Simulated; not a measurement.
Gas-phase reaction in SMILES: CCC(=O)O → [CH2]C + O=[C]O (the C-C bond at the site shown breaks; other sites are not compared here)
Geometries: B3LYP-D3(BJ)/def2-TZVP minima from the program, one conformer each, not searched for the lowest.

Property: bond dissociation energy (electronic energy difference), in eV. Valence correlation only, unless marked. UHF or UKS for open shells. Spin-orbit coupling is left out. No relativistic terms. CBS(X,Y): correlation extrapolated as X^-3; Hartree-Fock from the larger set. [CCSD(T)-MP2]/basis is that difference in the basis named.

```tsv
level	program	bond dissociation energy (eV)
HF/STO-3G	unnamed code	3.74
HSE06-D4/def2-TZVPD	unnamed code + dftd4	4.20
```

What does RI-MP2/CBS(aug-cc-pVTZ,aug-cc-pVQZ)+[CCSD(T)-MP2]/aug-cc-pVTZ give?

4.35 eV
